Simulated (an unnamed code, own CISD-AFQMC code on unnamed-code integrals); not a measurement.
H3BN, SMILES `[BH-]N` (lower singlet) (charge -1, multiplicity 1). This singlet lies 1.18 eV below the relaxed triplet at the level frozen-core CCSD(T)/aug-cc-pVTZ // PBE0-D3(BJ)/def2-TZVPD (unnamed code).

Cartesian coordinates (Å):
SMILES: [BH-]N
```xyz
5

B      0.8853    -0.4389     0.3009
N     -0.4669    -0.0963     0.0191
H      1.5964     0.4717    -0.1426
H     -1.2324    -0.6862     0.2848
H     -0.7824     0.7497    -0.4622
```
Charge -1, spin multiplicity 1.

Frozen-core correlation energies in aug-cc-pVDZ at a geometry from PBE0-D3(BJ)/def2-TZVPD, on an HF energy of -80.81070 Ha (<S^2> = 0.00, restricted and unstable towards unrestricted orbitals). Wave-function levels are from the unnamed code, the walk from an own CISD-AFQMC code on the unnamed code integrals (time step 0.005/Ha, trial state from CCSD amplitudes, largest double 0.07).

| level | correlation energy (mHa) |
|---|---|
| MP2 | -290.5 |
| CCSD | -316.4 |
| CCSD(T) | -328.5 |

**Question.** What correlation energy does phaseless AFQMC give, and where does it lie among these levels?

**Answer.** -330.3 ± 0.4 mHa (one standard error). AFQMC minus each level: MP2 -39.9 mHa, CCSD -14.0 mHa, CCSD(T) -1.9 mHa.
